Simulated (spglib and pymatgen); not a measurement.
## BaCdSbF: a form to analyse

A powder of BaCdSbF is tetragonal.

Simulated powder pattern, Mo Kα, λ = 0.71073 Å (kinematic, ideal powder, no thermal factors, no anomalous dispersion; the 18 strongest lines at most, above 1 %, up to 2θ = 45°):

| 2θ (°) | I/Imax (%) |
|---|---|
| 4.15 | 19 |
| 12.12 | 100 |
| 12.46 | 13 |
| 13.14 | 29 |
| 14.99 | 73 |
| 15.29 | 12 |
| 17.65 | 60 |
| 18.88 | 20 |
| 20.86 | 35 |
| 21.46 | 45 |
| 25.06 | 22 |
| 25.96 | 16 |
| 27.47 | 13 |
| 27.92 | 10 |
| 29.33 | 21 |
| 30.87 | 14 |
| 32.83 | 17 |
| 33.23 | 12 |

Q: What lattice and cell parameters give these lines?

A: Centring P, a = 4.6326 Å, b = 4.6326 Å, c = 9.8064 Å, α = 90.00°, β = 90.00°, γ = 90.00°. Lines: 4.15° (001), 12.12° (102), 12.46° (110), 13.14° (111), 14.99° (112), 15.29° (103), 17.65° (200), 18.88° (104), 20.86° (114), 21.46° (212), 25.06° (220), 25.96° (214), 27.47° (205), 27.92° (302), 29.33° (312), 30.87° (206), 32.83° (314), 33.23° (322). The structure behind the pattern has space group P4/nmm, origin choice 1 (No. 129); the lines alone need not fix it.

The structure is the DFT-relaxed one (GGA, GGA+U or r2SCAN) of Materials Project entry mp-1078693. Worked out with spglib and pymatgen to 0.01 Å.
